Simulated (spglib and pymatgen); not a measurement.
Space group I4₁md (No. 109); a = b = 4.1367 Å, c = 14.4331 Å, α = β = γ = 90.00°

| atom | site | symmetry | x | y | z |
|---|---|---|---|---|---|
| Gd | 4a | 2mm. | 0.0000 | 0.0000 | 0.8741 |
| Al | 4a | 2mm. | 0.0000 | 0.0000 | 0.4581 |
| Si | 4a | 2mm. | 0.0000 | 0.0000 | 0.2927 |

Describe the stacking of atomic layers parallel to (100) and the surface mesh of an ideal cut.

Surface mesh 4.137 Å × 14.433 Å, angle 90.0°, area 59.70 Å². The stacking repeats (up to a lateral shift) every 2.068 Å. Layers (atoms within 0.1 Å grouped), per mesh:

```csv
layer,height (Å),atoms,gap to next (Å)
1,0.00,Al2 Gd2 Si2,2.07
```

Structure: Materials Project mp-1224619, relaxed with DFT. Worked out with spglib and pymatgen to 0.01 Å.
